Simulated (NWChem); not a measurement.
|  | SMILES | formula | geometry optimised at |
|---|---|---|---|
| A | C(=C\F)/CC=O | C4H5FO | PBE-D3(BJ)/def2-SVP |
| B | O=C1O[SiH](F)O1 | CHFO3Si | PBE-D3(BJ)/def2-SVP |
| C | N#CC(C)=C=C | C5H5N | PBE0/def2-SVP |
| D | O[Si]1(Cl)OCO1 | CH3ClO3Si | PBE-D3(BJ)/def2-SVP |

Question: Rank by solvation free energy in water, lowest first, as NWChem gives it at B3LYP/6-31G* with SMD on gas-phase geometries. Flexible species stand in one conformer each, which need not be the lowest.

Answer: D (-8.6 kcal/mol), B (-3.8 kcal/mol), A (-2.8 kcal/mol), C (-1.4 kcal/mol)
